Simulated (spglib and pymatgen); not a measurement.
```cif
data_Ho10Rh6
_chemical_formula_sum 'Ho10 Rh6'
_space_group_name_H-M_alt 'P63/mcm'
_space_group_IT_number 193
_space_group_name_Hall '-P 6c 2'
_cell_length_a 8.17938
_cell_length_b 8.17938
_cell_length_c 6.24442
_cell_angle_alpha 90.000
_cell_angle_beta 90.000
_cell_angle_gamma 120.000
loop_
_atom_site_label
_atom_site_type_symbol
_atom_site_symmetry_multiplicity
_atom_site_Wyckoff_symbol
_atom_site_fract_x
_atom_site_fract_y
_atom_site_fract_z
_atom_site_occupancy
Ho1 Ho 6 g 0.25382 0.25382 0.75000 1
Ho2 Ho 4 d 0.33333 0.66667 0.00000 1
Rh1 Rh 6 g 0.39559 0.39559 0.25000 1
```

Problem. Compute the powder pattern for Cu Kα1 radiation (λ = 1.54056 Å).

Solution. Simulated powder pattern, Cu Kα1, λ = 1.54056 Å (kinematic, ideal powder, no thermal factors, no anomalous dispersion; the 30 strongest lines at most, above 1 %, up to 2θ = 90°):

| 2θ (°) | I/Imax (%) | hkl |
|---|---|---|
| 12.49 | 7.9 | (1 0 -1 0) |
| 25.12 | 8.2 | (2 0 -2 0) |
| 26.02 | 5.5 | (1 1 -2 1) |
| 28.57 | 18 | (0002) |
| 31.28 | 24 | (1 0 -1 2) |
| 33.44 | 34 | (2 1 -3 0) |
| 36.17 | 100 | (1 1 -2 2) |
| 36.48 | 99 | (2 1 -3 1) |
| 38.08 | 52 | (3 0 -3 0) |
| 38.40 | 5.3 | (2 0 -2 2) |
| 48.54 | 11 | (3 1 -4 1) |
| 53.52 | 22 | (2 2 -4 2) |
| 55.19 | 6.1 | (3 1 -4 2) |
| 55.91 | 29 | (2 1 -3 3) |
| 58.65 | 14 | (3 2 -5 1) |
| 59.13 | 13 | (0004) |
| 59.78 | 9.1 | (4 1 -5 0) |
| 60.01 | 19 | (4 0 -4 2) |
| 67.57 | 5.2 | (4 1 -5 2) |
| 69.66 | 8.2 | (2 1 -3 4) |
| 70.26 | 7.5 | (4 2 -6 0) |
| 70.67 | 6.1 | (3 3 -6 1) |
| 72.53 | 16 | (3 0 -3 4) |
| 73.32 | 11 | (5 0 -5 2) |
| 73.93 | 7.3 | (3 2 -5 3) |
| 76.13 | 6.0 | (3 3 -6 2) |
| 76.32 | 7.9 | (5 1 -6 1) |
| 85.78 | 8.6 | (2 1 -3 5) |
| 88.46 | 5.6 | (6 0 -6 2) |
| 89.06 | 6.4 | (4 1 -5 4) |

Structure: Materials Project mp-30734, relaxed with DFT. (spglib and pymatgen; tolerance 0.01 Å.)
